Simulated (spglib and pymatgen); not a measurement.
```cif
data_Ba2Co4Ge4
_chemical_formula_sum 'Ba2 Co4 Ge4'
_space_group_name_H-M_alt 'I4/mmm'
_space_group_IT_number 139
_space_group_name_Hall '-I 4 2'
_cell_length_a 3.98866
_cell_length_b 3.98866
_cell_length_c 12.39856
_cell_angle_alpha 90.000
_cell_angle_beta 90.000
_cell_angle_gamma 90.000
loop_
_atom_site_label
_atom_site_type_symbol
_atom_site_symmetry_multiplicity
_atom_site_Wyckoff_symbol
_atom_site_fract_x
_atom_site_fract_y
_atom_site_fract_z
_atom_site_occupancy
Ba1 Ba 2 a 0.00000 0.00000 0.00000 1
Co1 Co 4 d 0.00000 0.50000 0.25000 1
Ge1 Ge 4 e 0.00000 0.00000 0.34272 1
```

Q: Which lines does a powder of this crystal give with Cu Kα radiation (λ = 1.54184 Å)?

A: Simulated powder pattern, Cu Kα, λ = 1.54184 Å (kinematic, ideal powder, no thermal factors, no anomalous dispersion; the 30 strongest lines at most, above 1 %, up to 2θ = 90°):

```csv
2θ (°),d (Å),I/Imax (%),hkl
14.29,6.199,6.5,(002)
23.43,3.797,6.1,(101)
28.80,3.100,9.2,(004)
31.16,2.870,100,(103)
31.73,2.820,15,(110)
34.95,2.567,36,(112)
42.95,2.106,5.0,(105)
43.38,2.086,4.7,(114)
43.81,2.066,2.8,(006)
45.48,1.994,36,(200)
51.78,1.766,1.4,(211)
54.73,1.677,5.6,(204)
55.10,1.667,39,(116)
56.16,1.638,37,(213)
59.66,1.550,2.9,(008)
64.33,1.448,3.0,(215)
64.99,1.435,3.6,(206)
66.28,1.410,11,(220)
72.60,1.302,7.4,(109)
73.82,1.284,2.2,(224)
75.05,1.266,7.7,(303)
75.35,1.261,2.7,(310)
77.18,1.236,6.5,(312)
78.10,1.224,5.1,(208)
82.58,1.168,1.1,(314)
82.88,1.165,1.9,(226)
89.99,1.090,8.8,(219)
```

Structure: Materials Project mp-1070253, relaxed with DFT. By spglib and pymatgen, symprec 0.01 Å.
